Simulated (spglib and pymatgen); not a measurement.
This cell was written in a non-standard basis with a shifted origin.

```yaml
crystal:
  lattice:
    - [-4.01747, 0.00000, 0.00000]
    - [-4.01747, 4.01747, 0.00000]
    - [2.00874, -2.00874, -5.96354]
  atoms:
    - { symbol: As, position: [0.80502, 0.18936, 0.65651] }
    - { symbol: As, position: [0.80502, 0.45446, 0.18671] }
    - { symbol: Eu, position: [0.80502, 0.82191, 0.92161] }
    - { symbol: Rh, position: [0.30502, 0.07191, 0.42161] }
    - { symbol: Rh, position: [0.30502, 0.57191, 0.42161] }
```

Problem. Find the space group, the conventional cell and the occupied Wyckoff positions.

Solution. Tetragonal, point group 4/mmm, Pearson symbol tI10; the primitive cell holds 5 atoms. Sites, in one of the equivalent choices of origin:

Space group I4/mmm (No. 139); a = b = 4.017 Å, c = 11.927 Å, α = β = γ = 90.00°

```
atom  site  symmetry       x       y       z
----  ----  --------  ------  ------  ------
Eu      2a     4/mmm  0.0000  0.0000  0.0000
As      4e       4mm  0.0000  0.0000  0.3675
Rh      4d      -4m2  0.0000  0.5000  0.2500
```

Coordinates from mp-638841 of the Materials Project (computed, not measured). By spglib and pymatgen, symprec 0.01 Å.
